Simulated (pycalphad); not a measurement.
# Phase fractions of Al-0.58Mn-1.19Mg (at.%)

CALPHAD calculation (pycalphad, COST 507 light-alloy database (1999)), 1 atm. The database dates from 1999; later assessments differ in places, in temperatures and in the compounds included. Phase fractions are per mole of atoms. Diffusion is slow at the low end, where real alloys seldom reach equilibrium.

```csv
T (K),LIQUID,FCC_A1,AL6MN,AL12MN,ALMG_BETA
950,1.000,-,-,-,-
900,-,0.994,0.006,-,-
850,-,0.979,0.021,-,-
800,-,[?],[?],-,-
750,-,0.964,0.036,-,-
700,-,0.962,0.038,-,-
650,-,0.960,0.040,-,-
600,-,0.940,0.017,0.043,-
550,-,0.925,-,0.075,-
500,-,0.925,-,0.075,-
450,-,0.925,-,0.075,-
400,-,0.925,-,0.075,-
350,-,0.920,-,0.075,0.005
```

**Question.** Fill in the missing entries.

**Answer.** 
- 800, FCC_A1: 0.970
- 800, AL6MN: 0.030

Database names, with the compositions (at.%) that they take in these runs: AL6MN: Al 86 Mn 14; AL12MN: Al 92 Mn 8; ALMG_BETA: Al 61 Mg 39. FCC_A1 is fcc.
